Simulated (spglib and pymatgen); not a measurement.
Film: DyFe2SiC, Cmcm (No. 63), a = 3.7498 Å, b = 10.4072 Å, c = 6.7410 Å, α = β = γ = 90.00°.

Substrate: Cu, Fm-3m (No. 225), a = b = c = 3.5774 Å, α = β = γ = 90.00°; face (001).

**Question.** Find a small coincidence cell for low-index faces of DyFe2SiC on Cu (001), and its misfit.

**Answer.** This is not unique; one that fits is lattice matching after Zur and McGill, cells up to 250 Å², about 3 % in length and 1 % in angle, strain as put on the film; geometry alone, chemistry at the interface ignored.

```csv
film face,film meshes,substrate meshes,area (Å²),side 1 (Å),side 2 (Å),angle (°),strain 1 (%),strain 2 (%)
(100),3,32,204.8,10.12,20.24,90.0,-2.8,+0.1
(010),6,24,153.6,7.59,20.24,90.0,+1.2,+0.1
(001),4,12,76.8,7.59,10.12,90.0,+1.2,-2.8
(110),5,30,192.0,5.66,33.94,90.0,+2.3,+0.7
```

Cu: The structure is the DFT-relaxed one (GGA, GGA+U or r2SCAN) of Materials Project entry mp-30.

The structure is the DFT-relaxed one (GGA, GGA+U or r2SCAN) of Materials Project entry mp-568668. Worked out with spglib and pymatgen to 0.01 Å.
